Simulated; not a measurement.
This singlet lies 1.08 eV below the relaxed triplet at the level frozen-core CCSD(T)/cc-pVTZ // B3LYP-D3(BJ)/def2-TZVP.

A geometry relaxed with B3LYP-D3(BJ)/def2-TZVP, charge 0, multiplicity 1:

```xyz
6

Ge     1.2152    -0.8970    -0.3047
H     -0.6625     0.2830     1.0260
H     -0.6153     0.9039    -0.6132
H      2.0283     0.3898     0.2060
H     -1.3996    -0.6634    -0.2916
C     -0.5662    -0.0163    -0.0225
```

Q: Write the SMILES of this molecule.

A: `[CH3][GeH]`
